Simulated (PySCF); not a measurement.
Gas-phase reaction: 4 GaH + N₂ + 2 NH₂ ⇌ 4 GaNH₂

Method: PySCF energies plus ideal-gas RRHO corrections (1 bar). † marks an energy on the PBE0/def2-TZVP geometry and frequencies; other levels use their own. MP2 and CCSD(T) freeze the core. 6-31G* has spherical d functions here. Open shells (unrestricted): NH₂ (multiplicity 2); the rest are closed-shell singlets. B3LYP is the form with VWN-RPA correlation. Ga: all electrons, no relativistic terms. GaH, GaNH₂: computed as isolated molecules; such fragments, hydroxides, amides, oligomers or adducts are transient or little studied in the gas. MP2 isn't extrapolated to the basis-set limit; its ΔH°(298 K) is -826.4 kJ in def2-SVP and -906.6 kJ in def2-TZVPP. CCSD(T) isn't extrapolated to the basis-set limit; its ΔH°(298 K) is -753.3 kJ in def2-SVP and -820.9 kJ in def2-TZVPP. The harmonic model lacks anharmonicity and excited electronic states, which grow with temperature; levels with a mode under 35 cm⁻¹ are left out.

```
level                ΔE electronic, kJ  ΔH°(298 K), kJ  ΔS°(298 K), J/K  ΔG°(1400 K), kJ
-------------------  -----------------  --------------  ---------------  ---------------
B3LYP/6-31G*                      -840            -765             -372             -245
B3LYP/def2-TZVP†                  -876            -802             -374             -279
CCSD(T)/def2-SVP†                 -827            -753             -374             -230
CCSD(T)/def2-TZVPP†               -895            -821             -374             -298
M06-2X/def2-TZVP†                 -956            -882             -374             -358
MP2/def2-SVP†                     -900            -826             -374             -303
PBE0/def2-TZVP                    -925            -851             -374             -328
LDA/def2-TZVP†                   -1161           -1087             -374             -564
ωB97M-V/def2-TZVP†                -915            -841             -374             -317
```
ΔH° is lowest at LDA/def2-TZVP† and highest at CCSD(T)/def2-SVP†. No reference value is set beside these.
